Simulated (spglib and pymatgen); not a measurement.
# NdSi2Rh3: a form to analyse

Space group Imma (No. 74); a = 7.1519 Å, b = 9.7089 Å, c = 5.5846 Å, α = β = γ = 90.00°

```tsv
atom	site	symmetry	x	y	z
Nd	4e	mm2	0.0000	0.2500	0.7117
Si	8h	m..	0.0000	0.0782	0.1981
Rh	8f	2..	0.2832	0.0000	0.0000
Rh	4c	.2/m.	0.2500	0.2500	0.2500
```

List the strongest reflections for neutron radiation (λ = 1.5401 Å).

Simulated powder pattern, neutron, λ = 1.5401 Å (kinematic, ideal powder, no thermal factors, coherent scattering alone; the 30 strongest lines at most, above 1 %, up to 2θ = 90°):

```
2θ (°)  d (Å)  I/Imax (%)    hkl
------  -----  ----------  -----
31.03   2.879          12  (220)
31.06   2.876          34  (211)
31.93   2.800          16  (031)
36.99   2.427          33  (040)
37.10   2.420          57  (022)
40.89   2.205         100  (231)
40.96   2.201          37  (202)
45.09   2.008          14  (240)
45.18   2.004          34  (222)
45.33   1.998          19  (321)
51.02   1.788          34  (400)
54.25   1.689          18  (123)
56.37   1.630          11  (242)
56.47   1.628          12  (213)
61.46   1.507          10  (431)
62.98   1.474          23  (260)
63.14   1.471          29  (233)
64.68   1.440          18  (440)
64.75   1.438          30  (422)
66.74   1.400          48  (062)
66.95   1.396          15  (004)
75.36   1.260          11  (271)
75.65   1.256          18  (343)
79.03   1.210          18  (044)
79.57   1.203          14  (541)
84.40   1.146          13  (244)
88.41   1.104          27  (523)
88.63   1.102          54  (462)
88.82   1.100          15  (404)
89.19   1.097          33  (631)
```

Structure: Materials Project mp-1103026, relaxed with DFT. By spglib and pymatgen, symprec 0.01 Å.
